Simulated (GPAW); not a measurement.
Input and output of a self-consistent single point for CsI (Pmmn, 4 atoms in the cell) (GPAW).

Level of theory: PBEsol, GPAW PAW datasets PBEsol (made by gpaw-setup) (plane waves; GPAW).

```
CsI
1.0
    5.52542     0.00000     0.00000
    0.00000     7.83305     0.00000
    0.00000     0.00000     5.49137
Cs I
2 2
Direct
  0.00000   0.00000   0.24182
  0.50000   0.50000   0.75818
  0.00000   0.50000   0.26235
  0.50000   0.00000   0.73765
```

Reference input (self-consistent single point, DFT PBEsol, plane waves, GPAW PAW datasets PBEsol (made by gpaw-setup)): mode = pw; ecut = 600 eV; xc = PBEsol; kpts = 3 3 3; mesh shift (steps) = 0 0 0; occupations.name = methfessel-paxton; occupations.width = 0.02 eV; occupations.order = 0; nbands = -8; convergence.density = 1e-05 e/electron; convergence.energy = 1e-05 eV/electron; convergence.bands = -6. This run's input differs from it in these lines:

```diff
@@ -19,3 +19,3 @@
             nbands=-8,
-            convergence={'density': 1e-05, 'energy': 1e-05, 'bands': -6},
+            convergence={'density': 0.01, 'energy': 0.05, 'eigenstates': 0.0004, 'bands': -6},
             symmetry={'symmorphic': False, 'tolerance': 0.0005},
```

Output (repeated stretches shortened):

```
     iter     time        total  log10-change:
                         energy   eigst   dens
iter:   1 --:--:--   -11.832633   -0.21
iter:   2 --:--:--   -11.765970   -0.42  -1.24
iter:   3 --:--:--   -11.441311c  -1.12  -1.27
iter:   4 --:--:--   -11.427017c  -2.11  -1.55
iter:   5 --:--:--   -11.439445c  -1.38  -1.63
iter:   6 --:--:--   -11.426707c  -1.45  -2.00
iter:   7 --:--:--   -11.425271c  -2.56  -2.35c
iter:   8 --:--:--   -11.425804c  -3.26  -2.45c
iter:   9 --:--:--   -11.425700c  -4.03c -3.05c
Converged after 9 iterations.

Dipole moment: (-0.000000, 0.000000, 0.000000) |e|*Ang

Energy contributions relative to reference atoms: (reference = -810350.139471)

Kinetic:        +13.235285
Potential:      -13.363497
External:        +0.000000
XC:             -11.310832
Entropy (-ST):   +0.000000
Local:           +0.013344
SIC:             +0.000000
--------------------------
Free energy:    -11.425700
Extrapolated:   -11.425700

Showing only first 2 kpts
 Kpt  Band  Eigenvalues  Occupancy
  0    14      0.58326    2.00000
  0    15      0.58865    2.00000
  0    16      4.36349    0.00000
  0    17      4.99399    0.00000

  1    14      0.34519    2.00000
  1    15      0.49993    2.00000
  1    16      5.48412    0.00000
  1    17      6.02739    0.00000

Fermi level: 2.09621

Gap: 3.775 eV
Transition (v -> c):
   [... lines left out ...]
No difference between direct/indirect transitions
Energy (eV): -11.4257

Forces in eV/Ang:
  0 Cs    0.00000    0.00000    0.01612
  1 Cs    0.00000    0.00000   -0.01612
  2 I     0.00000    0.00000   -0.01478
  3 I     0.00000    0.00000    0.01478

Stress tensor:
     0.003204     0.000000     0.000000
     0.000000     0.003686     0.000000
     0.000000     0.000000     0.003040
Stress (GPa, Voigt): [0.5134 0.5906 0.4871 0.     0.     0.    ]
```

The run converged in 9 iterations. GPAW prints stress with tension positive. Against the reference run the free energy stays essentially unchanged (within 1 meV/atom), the pressure hardly changes (-0.52 to -0.53 GPa), the largest force goes from 0.025 to 0.016 eV/Å and the gap on the mesh goes from 3.787 to 3.775 eV.

The starting cell comes from a database of computed structures (which also holds hypothetical and non-ambient phases and stackings), without a prior relaxation at this level. Spin-orbit coupling is off.

Cost on one core of a shared machine: roughly 30 s.
